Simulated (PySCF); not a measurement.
Gas-phase reaction: 2 H₂CSiH₂ + C₃H₄ (allene) → Si₂C + 4 CH₃

Energies from PySCF (xtb for GFN2), thermal terms from the rigid-rotor harmonic-oscillator model, ideal gas at 1 bar. S°(298 K) at PBE0/def2-TZVP differs from the NASA 1993 table for Si₂C (+23 J/mol/K); whether the harmonic model or the table's entry is off was not settled. † marks an energy on the PBE0/def2-TZVP geometry and frequencies; other levels use their own. Open shells (unrestricted): CH₃ (multiplicity 2); the rest are closed-shell singlets. GFN2 has no spin-polarisation term. H₂CSiH₂: computed as isolated molecules; such fragments, hydroxides, amides, oligomers or adducts are transient or little studied in the gas. The harmonic model lacks anharmonicity and excited electronic states, which grow with temperature; levels with a mode under 35 cm⁻¹ are left out. Warning, point group unlike the PBE0 one: Si₂C (GFN2-xTB).

ΔH° and ΔS° at 298 K: GFN2-xTB 1003 kJ, 296 J/K; M06-2X/def2-TZVP† 566 kJ, 311 J/K; PBE/def2-SVP 611 kJ, 316 J/K; PBE/def2-TZVP† 587 kJ, 311 J/K; r2SCAN/def2-TZVP† 532 kJ, 311 J/K.

### Question
With the heat capacities included, give log10 K (1 bar) at 800, 1200, 1400, 1800, 2500 K from GFN2-xTB, M06-2X/def2-TZVP†, PBE/def2-SVP, PBE/def2-TZVP†, r2SCAN/def2-TZVP†.

### Answer
| T (K) | GFN2-xTB | M06-2X/def2-TZVP† | PBE/def2-SVP | PBE/def2-TZVP† | r2SCAN/def2-TZVP† |
|---|---|---|---|---|---|
| 800 | -50.0 | -20.6 | -23.3 | -21.9 | -18.3 |
| 1200 | -28.3 | -8.4 | -10.2 | -9.3 | -6.9 |
| 1400 | -22.2 | -5.0 | -6.5 | -5.8 | -3.8 |
| 1800 | -14.1 | -0.6 | -1.7 | -1.2 | 0.4 |
| 2500 | -6.3 | 3.6 | 2.8 | 3.2 | 4.3 |
